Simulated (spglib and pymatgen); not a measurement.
# TlBi(WO$_{4}$)$_{2}$: one structure

The cell below is in an arbitrary setting: basis, origin, orientation and order of atoms are not standard.

```xyz
24
Lattice="-1.5904 6.6327 3.2405 -5.6850 -5.2756 -0.2513 -6.0953 -5.1239 7.4962" Properties=species:S:1:pos:R:3 pbc="T T T"
Bi    -6.1680     1.9198     3.7587
Bi    -8.8082    -4.2845     6.3634
O     -2.3088     3.0207     3.1443
O     -7.2822    -4.7424     4.4922
O     -8.1956    -2.0287     5.6044
O     -9.0494    -3.8553     8.6448
O     -7.4061    -5.9252     7.3839
O     -6.9825    -0.1098     7.2292
O     -5.4050    -2.7686     4.6469
O     -6.7807    -0.3360     4.5177
O     -2.2959    -0.9533     2.4861
O     -6.1036    -4.2550     2.3894
O     -5.2908     1.9882     6.5357
O     -4.0005     0.9226     3.8378
O     -4.7404     3.7518     3.9878
O     -6.3900    -2.9206     7.2452
O    -10.2359    -6.1166     6.1344
O    -12.0222    -3.6334     8.9735
Tl    -5.2892    -1.3263     2.0356
Tl    -9.6871    -1.0385     8.0865
W     -6.1543    -1.6209     5.9247
W     -2.4020     1.1648     2.9025
W     -6.8893     1.7461     7.4709
W     -3.1370     4.5317     4.4487
```

### Question
Reduce this cell to its standard setting and name the space group.

### Answer
Monoclinic, point group 2/m, Pearson symbol mS48; the primitive cell holds 24 atoms. Sites, in one of the equivalent choices of origin:

Space group C2/c (No. 15); a = 11.0118 Å, b = 10.9362 Å, c = 7.5514 Å, α = 90.00°, β = 130.07°, γ = 90.00°

```tsv
atom	site	symmetry	x	y	z
Tl	4e	2	0.0000	0.2045	0.7500
Bi	4e	2	0.0000	0.2182	0.2500
W	8f	1	0.1923	0.4951	0.2197
O	8f	1	0.3125	0.0642	0.0579
O	8f	1	0.2767	0.3446	0.3684
O	8f	1	0.0200	0.3936	0.4709
O	8f	1	0.1314	0.0813	0.1871
```

Structure: Materials Project mp-1208096, relaxed with DFT. Worked out with spglib and pymatgen to 0.01 Å.
